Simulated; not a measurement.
Periodic model of alpha-Al2O3(0001), fully hydroxylated, 3 oxygen layers (cell 8.3 x 8.3 Å; k mesh 1x1x1). Geometries come from PBE-D3(BJ) (plane waves to 420 eV, PAW). The slab states are spin-polarised. Static barriers from climbing-image NEB or a saddle search; ends from one prepared geometry each; cell and mesh not converged. The saddle order is not shown.

Elementary step: CH3 abstracts the H of a surface OH group.

**Question.** The k mesh is made denser (doubled along each surface axis, or two more points from three on) for single points on the same geometries. What does that buy, and at what cost?

**Answer.** The barrier goes from 0.49 eV to 0.50 eV and the reaction energy from +0.22 eV to +0.29 eV, for roughly 2.4 times the cost of a single point.

The cell's magnetic moment is 1.0 μB at the start and 1.0 μB at the end.
